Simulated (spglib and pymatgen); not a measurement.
# Cs2TeOF4: a form to analyse

This cell was written in a non-standard basis with a shifted origin.

```cif
data_Cs4F8O2Te2
_chemical_formula_sum 'Cs4 F8 O2 Te2'
_space_group_name_H-M_alt 'P 1'
_space_group_IT_number 1
_cell_length_a 11.05291
_cell_length_b 8.27595
_cell_length_c 8.27595
_cell_angle_alpha 48.650
_cell_angle_beta 41.517
_cell_angle_gamma 60.352
loop_
_space_group_symop_operation_xyz
  'x, y, z'
loop_
_atom_site_label
_atom_site_type_symbol
_atom_site_fract_x
_atom_site_fract_y
_atom_site_fract_z
_atom_site_occupancy
Cs1 Cs 0.48280 0.93205 0.92742 1
Cs2 Cs 0.98280 0.44493 0.94030 1
Cs3 Cs 0.48280 0.25270 0.24807 1
Cs4 Cs 0.98280 0.12428 0.61965 1
F1 F 0.78263 0.57415 0.71611 1
F2 F 0.28263 0.80283 0.55195 1
F3 F 0.78263 0.02057 0.26969 1
F4 F 0.28263 0.35641 0.99837 1
F5 F 0.68297 0.80283 0.15161 1
F6 F 0.68297 0.35641 0.59803 1
F7 F 0.18297 0.57415 0.31577 1
F8 F 0.18297 0.02057 0.86935 1
O1 O 0.98280 0.91867 0.41404 1
O2 O 0.48280 0.45831 0.45368 1
Te1 Te 0.48280 0.57909 0.57446 1
Te2 Te 0.98280 0.79789 0.29326 1
```

Reduce this cell to its standard setting and name the space group.

Orthorhombic, point group mmm, Pearson symbol oS32; the primitive cell holds 16 atoms. Sites, in one of the equivalent choices of origin:

Space group Cmcm (No. 63); a = 6.8180 Å, b = 15.0824 Å, c = 7.3264 Å, α = 90.00°, β = 90.00°, γ = 90.00°

| atom | site | symmetry | x | y | z |
|---|---|---|---|---|---|
| Cs | 4c | m2m | 0.0000 | 0.5642 | 0.2500 |
| Cs | 4c | m2m | 0.0000 | 0.2436 | 0.2500 |
| Te | 4c | m2m | 0.0000 | 0.1094 | 0.7500 |
| O | 4c | m2m | 0.0000 | 0.2302 | 0.7500 |
| F | 16h | 1 | 0.2768 | 0.3911 | 0.0498 |

Coordinates from mp-561647 of the Materials Project (computed, not measured). Worked out with spglib and pymatgen to 0.01 Å.
